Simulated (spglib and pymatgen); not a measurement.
Simulated powder pattern, Co Kα, λ = 1.79026 Å (kinematic, ideal powder, no thermal factors, no anomalous dispersion; the 14 strongest lines at most, above 1 %, up to 2θ = 90°):

```csv
2θ (°),I/Imax (%)
28.91,39
36.59,35
37.01,100
41.47,24
43.31,24
53.03,40
58.45,55
59.89,9.2
60.30,22
61.23,16
64.50,20
69.20,8.8
72.64,9.0
74.17,18
```

Question: To which candidate does the pattern belong?
A) NiS2, P2₁/c (No. 14), a = 3.7609 Å, b = 5.3507 Å, c = 5.4460 Å, α = γ = 90.00°, β = 120.58°
B) MoS2, P-3m1 (No. 164), a = b = 3.1845 Å, c = 21.6705 Å, α = β = 90.00°, γ = 120.00°
C) NiS2, Pnnm (No. 58), a = 4.6123 Å, b = 5.7034 Å, c = 3.5642 Å, α = β = γ = 90.00°
D) TaS2, Cmcm (No. 63), a = 3.3394 Å, b = 5.7842 Å, c = 23.4846 Å, α = β = γ = 90.00°

Answer: C, NiS2, Pnnm (No. 58), a = 4.6123 Å, b = 5.7034 Å, c = 3.5642 Å, α = β = γ = 90.00°

Other candidates: NiS2, DFT-relaxed, Materials Project mp-850131; MoS2, DFT-relaxed, Materials Project mp-1023939; TaS2, DFT-relaxed, Materials Project mp-1217915.

Structure: Materials Project mp-849059, relaxed with DFT. By spglib and pymatgen, symprec 0.01 Å.
